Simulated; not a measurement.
# Screening in Zn3Sb4O6F6 (I-43m)

How strongly does Zn3Sb4O6F6 (I-43m) screen? Routes: perturbation theory, a sum over states and the RPA step of G0W0.

Main program and level: unnamed code; linear response on PBE, plane waves, PAW.

Most raw output is cut from this account.

## 1. The structure

The structure is cubic, space group I-43m (No. 217). Conventional cell: a = 8.129 Å, b = 8.129 Å, c = 8.129 Å, α = 90.00°, β = 90.00°, γ = 90.00°. Nearest to Zn lie 2 O at 2.02 Å and 4 F at 2.03 Å. Sb has 3 O at 2.01 Å nearest. O has 2 Sb at 2.01 Å and 1 Zn at 2.02 Å nearest. Nearest to F lie 2 Zn at 2.03 Å. Farther neighbours and most contacts between anions are not listed.

Geometry: measured cell, ions relaxed with PBE. The runs that relaxed it are not among those shown. Spin-orbit coupling is left out unless a step names it.

## 2. Response to a homogeneous field

ε∞ sets how strongly the crystal screens. Perturbation theory gives it with local fields and without a sum over empty bands.

This step: dielectric response by perturbation theory, PBE, plane waves, PAW; PAW set soft_1.

input.yaml

```yaml
crystal:
  lattice:
    - [-4.06455, 4.06455, 4.06455]
    - [4.06455, -4.06455, 4.06455]
    - [4.06455, 4.06455, -4.06455]
  atoms:
    - { symbol: Zn, position: [0.0, 0.5, 0.5] }
    - { symbol: Zn, position: [0.5, 0.0, 0.5] }
    - { symbol: Zn, position: [0.5, 0.5, 0.0] }
    - { symbol: Sb, position: [0.3263421628, 0.0, 0.0] }
    - { symbol: Sb, position: [0.0, 0.0, 0.3263421628] }
    - { symbol: Sb, position: [0.0, 0.3263421628, 0.0] }
    - { symbol: Sb, position: [0.6736578372, 0.6736578372, 0.6736578372] }
    - { symbol: O, position: [0.0, 0.7488176488, 0.7488176488] }
    - { symbol: O, position: [0.2511823512, 0.0, 0.2511823512] }
    - { symbol: O, position: [0.0, 0.2511823512, 0.2511823512] }
    - { symbol: O, position: [0.7488176488, 0.0, 0.7488176488] }
    - { symbol: O, position: [0.2511823512, 0.2511823512, 0.0] }
    - { symbol: O, position: [0.7488176488, 0.7488176488, 0.0] }
    - { symbol: F, position: [0.25, 0.75, 0.5] }
    - { symbol: F, position: [0.75, 0.25, 0.5] }
    - { symbol: F, position: [0.5, 0.25, 0.75] }
    - { symbol: F, position: [0.5, 0.75, 0.25] }
    - { symbol: F, position: [0.75, 0.5, 0.25] }
    - { symbol: F, position: [0.25, 0.5, 0.75] }
kpoints:
  mp_grid: { grid: [4, 4, 4] }
hamiltonian:
  xc: pbe
  pseudopotentials: { kind: paw, paw: { folder: soft_1 } }
scf:
  occupations: { method: fixed }
dielectric: {}
```

Run with:

```console
$ dft run input.yaml --threads 2 --pin off --max-ram 92160MiB --backend cuda --events-out ev --progress --plain --runs-dir out --devices 1 --max-vram 13GiB
```

It took 74 s on 1 × NVIDIA H100 80GB HBM3 (shared by 6 runs) with 2 threads of AMD EPYC 7R13 (Zen 3), shared host; peak memory 2.7 GiB.

Numbers from this step:

```
stated error of ε∞ : 0.018
```

One over ε∞ averages 0.27, near the quarter of exact exchange in PBE0.

High-frequency dielectric tensor:

```
3.77 0.00 0.00
0.00 3.77 0.00
0.00 0.00 3.77
```

Born effective charge (e), principal values of the symmetric part by kind of site:

| atom | atoms with these values | low | middle | high | mean |
| --- | --- | --- | --- | --- | --- |
| Zn1 | 3 | 2.26 | 2.26 | 2.91 | 2.48 |
| Sb4 | 4 | 2.98 | 3.46 | 3.46 | 3.30 |
| O8 | 6 | -3.19 | -1.71 | -0.90 | -1.94 |
| F14 | 6 | -1.79 | -1.35 | -1.35 | -1.50 |

In full for Zn1:

```
2.91 0.00 0.00
0.00 2.26 0.00
0.00 0.00 2.26
```

## 3. Independent-particle spectrum

The independent-particle spectrum shows where the oscillator strength lies, before excitons and local fields.

This step: independent-particle optics on PBE, plane waves, PAW; PAW set soft_1.

input.yaml: that of step 2 with these lines changed.

```diff
@@ -32,2 +32,4 @@
   occupations: { method: fixed }
-dielectric: {}
+  n_extra_bands: 184
+output:
+  optics: { e_range: [0, 25], de: 0.1, sigma: 0.2 }
```

Wall time 38 s (1 × NVIDIA H100 80GB HBM3 (shared by 6 runs) with 2 threads); peak memory 2.6 GiB; 48 s of CPU time.

This step gave:

```
ε∞ without local fields (xx, yy, zz)                                   : 4.188, 4.188, 4.188
electrons in the f-sum (xx, yy, zz)                                    : 111.2, 111.2, 111.2
bands in the explicit sum (the static value is completed to all bands) : 271
```

The sum gives ε∞ = 4.19 without local fields.

The ε₂, xx=yy=zz has structure finer than the step of the table below, so its rows give means over 1 eV, whole bins alone (the curve runs from 0 to 25 eV). Peaks (eV: height): 5.4: 7.72, 6.3: 4.81.

Independent particles, no local fields, Gaussian width 0.2 eV. Table of ε₂, xx=yy=zz by photon energy; means over each step:

photon energy (eV), ε₂, xx=yy=zz and a bar:
```
        2       0.00 
        3       0.08 #
        4       1.40 #########
        5       4.59 #############################
        6       4.76 ##############################
        7       3.35 #####################
        8       2.95 ###################
        9       2.92 ##################
       10       1.93 ############
       11       1.99 #############
       12       2.19 ##############
       13       1.95 ############
       14       1.69 ###########
       15       1.79 ###########
       16       1.52 ##########
       17       1.33 ########
       18       1.17 #######
       19       0.92 ######
       20       0.92 ######
       21       0.78 #####
       22       0.65 ####
       23       0.52 ###
       24       0.51 ###
```

Independent particles, no local fields, Gaussian width 0.2 eV. The loss function, xx=yy=zz by photon energy; read off at these points:

| photon energy (eV) | loss function, xx=yy=zz |
| --- | --- |
| 3.0 | 9.9e-5 |
| 4.0 | 0.0291 |
| 5.0 | 0.0555 |
| 6.0 | 0.169 |
| 7.0 | 0.241 |
| 8.0 | 0.285 |
| 9.0 | 0.262 |
| 9.5 | 0.489 |
| 10.0 | 0.392 |
| 11.0 | 0.356 |
| 12.0 | 0.349 |
| 13.0 | 0.452 |
| 14.0 | 0.510 |
| 15.0 | 0.476 |
| 16.0 | 0.622 |
| 17.0 | 0.711 |
| 18.0 | 0.769 |
| 18.6 | 0.991 |
| 19.0 | 0.925 |
| 20.0 | 0.966 |
| 21.0 | 1.07 |
| 22.0 | 1.18 |
| 22.5 | 1.23 |
| 23.0 | 1.16 |
| 24.0 | 0.984 |
| 24.4 | 1.10 |
| 25.0 | 1.02 |

## 4. RPA screening from the G0W0 run

Now the one-shot GW correction: screening in the RPA, then the self-energy of the levels asked for. This step takes PAW set soft_1 files.

This step: G0W0 on PBE, plane waves, PAW; PAW set soft_1.

input.yaml: that of step 3 with these lines changed.

```diff
@@ -32,4 +32,7 @@
   occupations: { method: fixed }
-  n_extra_bands: 184
-output:
-  optics: { e_range: [0, 25], de: 0.1, sigma: 0.2 }
+gw:
+  n_empty_bands: 1010
+  ecut_chi: 140.0
+  qp_bands: [v4, c4]
+  qp_kpoints: band_edges
+  screening: { model: contour_deformation }
```

It took 1.9 min on 1 × NVIDIA H100 80GB HBM3 (shared by 6 runs) with 2 threads; peak memory 4.1 GiB.

This step gave:

* bands summed: 1097
* RPA ε∞ on this mesh (eigenvalues): 3.591, 3.591, 3.591
* plane waves in the screening matrix: 959
* G0W0 gap on the mesh: 4.871 eV
* k of the valence top: 0, 0, 0
* k of the conduction bottom: -0.5, -0.5, -0.5
* starting gap on the mesh: 2.820 eV
* least direct G0W0 gap on the computed points: 4.902 eV

The gap on the mesh goes from 2.82 eV to 4.87 eV, a correction of +2.05 eV. Between the two edge states, bare exchange in place of the xc potential would open the gap by 11.56 eV, and correlation takes back 9.51 eV.

Mean over the mesh in bins of 0.25 1/Å. Static inverse dielectric function, diagonal against length of q+G:

| length of q+G (Å⁻¹) | static inverse dielectric function, diagonal |
| --- | --- |
| 0.27 | 0.292 |
| 0.53 | 0.326 |
| 0.78 | 0.374 |
| 1.00 | 0.425 |
| 1.25 | 0.489 |
| 1.51 | 0.550 |
| 1.77 | 0.605 |
| 2.01 | 0.656 |
| 2.26 | 0.703 |
| 2.51 | 0.745 |
| 2.75 | 0.781 |
| 2.99 | 0.812 |
| 3.24 | 0.839 |
| 3.50 | 0.862 |
| 3.75 | 0.882 |
| 4.00 | 0.898 |
| 4.25 | 0.912 |
| 4.50 | 0.924 |
| 4.75 | 0.935 |
| 5.00 | 0.945 |
| 5.25 | 0.953 |
| 5.50 | 0.961 |
| 5.75 | 0.967 |
| 5.97 | 0.972 |

## 5. The values together

Times are wall times on 1 × NVIDIA H100 80GB HBM3 (shared by 6 runs) with 2 threads of AMD EPYC 7R13 (Zen 3), shared host, good to a factor of about two.

| method | mesh | ε∞, low | middle | high | mean | time |
| --- | --- | --- | --- | --- | --- | --- |
| perturbation theory (local fields and xc kernel) | 4×4×4 (response on 64 points) | 3.77 | 3.77 | 3.77 | 3.77 | 74 s |
| sum over states (no local fields) | 4×4×4 | 4.19 | 4.19 | 4.19 | 4.19 | 38 s |
| RPA with local fields, on the GW mesh | 4×4×4 | 3.59 | 3.59 | 3.59 | 3.59 | 1.9 min |

## 6. Outcome

```yaml
perturbation_theory_local_fields_and_xc_kernel: 3.77, 3.77, 3.77
sum_over_states_no_local_fields: 4.19, 4.19, 4.19
rpa_with_local_fields_on_the_gw_mesh: 3.59, 3.59, 3.59
```

Mean Born effective charge: Zn1 2.48, Sb4 3.30, O8 -1.94, F14 -1.50 e. The most distinct maxima of the ε₂, xx=yy=zz lie at 5.4 and 6.3 eV, the highest at 5.4 eV. The most distinct maxima of the loss function, xx=yy=zz lie at 9.5, 22.5 and 24.4 eV, the highest at 22.5 eV. The sum without local fields gives 4.19 in the mean against 3.77 by perturbation theory; local fields lower ε∞ and the xc kernel gives part of it back, though the sum also carries the error of its own mesh. The RPA values on the 4×4×4 mesh average 0.95 times those of perturbation theory (means 3.59 and 3.77). Without the xc kernel RPA should lie a little lower, as the mean does. PBE usually puts the gap too low, which tends to raise ε∞. Ions are clamped, so the lattice part of the static constant is not in these numbers.

[Paths, hosts, dates, memory and timing lines, banners, echoed tables and standing remarks are left out of the program output.]

[Logs are printed without paths, hosts, clocks, repeated set-up lines and the standing remarks that a program may print on its own settings, such as how far it seeks lower states.]

[Runs of the session that timed out or met a known fault of the program may be left out.]

[Cells called generated may have been cut or substituted from an entry of the Crystallography Open Database or the Materials Project.]

[Hosts, paths, dates, database ids (printed as entryN), source tags and the programs' standing remarks are cut or masked in the printed files.]
